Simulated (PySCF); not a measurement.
SiH₂I₂, SMILES I[SiH2]I. Coordinates come from a PBE-D3(BJ)/def2-SVP optimisation. The isomer is the one that the SMILES or the coordinates give; other isomers of the formula were not compared. The def2 effective core potentials stand for the cores of I; spin–orbit coupling is left out.

The numbers are results of PBE-D3(BJ)/def2-SVP in PySCF 2.14.0, not measurements.

Harmonic wavenumbers (cm⁻¹): 82, 317, 387, 476, 632, 765, 883, 2177, 2198. Rotational constants (GHz): 8.548, 0.4755, 0.4530; symmetry number 2.

**Question.** Work out the zero-point energy and the ideal-gas rigid-rotor harmonic-oscillator thermochemistry at 298.15 K and 1 atm.

**Answer.** ZPE = ½ Σ hcν = ½ × 7916 cm⁻¹ = 47.35 kJ/mol. H − E(el) = 62.58 kJ/mol. Entropy in J/(mol K): translation 179.19, rotation 117.86, vibration 32.21, total 329.27. G − E(el) = -35.59 kJ/mol. Cp = 69.31 J/(mol K). Modes under 150 cm⁻¹ make the vibrational entropy uncertain.
